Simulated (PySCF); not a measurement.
Gas-phase reaction: 4 SiH₂ + 3 C₄H₈ (trans-2-butene) → 4 CH₃SiH₂ + 2 C₄H₆ (butadiene)

Energies from PySCF, thermal terms from the rigid-rotor harmonic-oscillator model, ideal gas at 1 bar. † marks an energy on the PBE0/def2-TZVP geometry and frequencies; other levels use their own. CCSD(T) freezes the core. 6-31G* has spherical d functions here. Open shells (unrestricted): CH₃SiH₂ (multiplicity 2); the rest are closed-shell singlets. CH₃SiH₂: computed as isolated molecules; such fragments, hydroxides, amides, oligomers or adducts are transient or little studied in the gas. CCSD(T) isn't extrapolated to the basis-set limit. The harmonic model lacks anharmonicity and excited electronic states, which grow with temperature; levels with a mode under 35 cm⁻¹ are left out. Internal rotation in C₄H₈ (trans-2-butene), CH₃SiH₂, C₄H₆ (butadiene) is treated as a harmonic vibration of one conformer, which makes the entropy rough.

ΔH° and ΔS° at 298 K: CCSD(T)/def2-SVP† -195 kJ, -81 J/K; HF/6-31G* -299 kJ, -82 J/K; PBE0/def2-QZVP† -318 kJ, -81 J/K; PBE0/def2-SVP† -285 kJ, -81 J/K.

With the heat capacities included, give log10 K (1 bar) at 500, 800, 1000, 1400, 1800 K from CCSD(T)/def2-SVP†, HF/6-31G*, PBE0/def2-QZVP†, PBE0/def2-SVP†.


| T (K) | CCSD(T)/def2-SVP† | HF/6-31G* | PBE0/def2-QZVP† | PBE0/def2-SVP† |
|---|---|---|---|---|
| 500 | 16.3 | 26.9 | 29.0 | 25.7 |
| 800 | 8.9 | 15.4 | 16.8 | 14.7 |
| 1000 | 6.5 | 11.7 | 12.9 | 11.2 |
| 1400 | 3.8 | 7.5 | 8.4 | 7.2 |
| 1800 | 2.4 | 5.2 | 6.0 | 5.0 |
